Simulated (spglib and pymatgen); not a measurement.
YFe3 structure problem

```
CELL_PARAMETERS angstrom
      5.15701     0.00000     0.00000
     -2.57851     4.46610     0.00000
      0.00000     0.00000    16.04045
ATOMIC_POSITIONS crystal
  Y  0.33333 0.66667 0.96312
  Y  0.66667 0.33333 0.03688
  Y  0.66667 0.33333 0.46312
  Y  0.33333 0.66667 0.53688
  Y  0.33333 0.66667 0.75000
  Y  0.66667 0.33333 0.25000
  Fe 0.16603 0.83397 0.37041
  Fe 0.83397 0.16603 0.62959
  Fe 0.33206 0.16603 0.87041
  Fe 0.66794 0.83397 0.12959
  Fe 0.16603 0.33206 0.37041
  Fe 0.83397 0.66794 0.62959
  Fe 0.83397 0.16603 0.87041
  Fe 0.16603 0.83397 0.12959
  Fe 0.66794 0.83397 0.37041
  Fe 0.33206 0.16603 0.62959
  Fe 0.83397 0.66794 0.87041
  Fe 0.16603 0.33206 0.12959
  Fe 0.33333 0.66667 0.25000
  Fe 0.66667 0.33333 0.75000
  Fe 0.00000 0.00000 0.25000
  Fe 0.00000 0.00000 0.75000
  Fe 0.00000 0.00000 0.50000
  Fe 0.00000 0.00000 0.00000
```

Compute the reciprocal basis b1, b2, b3 (a_i·b_j = 2π δ_ij).

rows in 1/Å:
```
1.2184  0.7034  0.0000
0.0000  1.4069  0.0000
0.0000  0.0000  0.3917
```

Zone volume 0.6714 Å⁻³.

Reduce the Γ-centred 5×5×2 Monkhorst–Pack mesh by symmetry and time reversal: how many points are left?

10 of 50.

Coordinates from mp-1192321 of the Materials Project (computed, not measured). (spglib and pymatgen; tolerance 0.01 Å.)
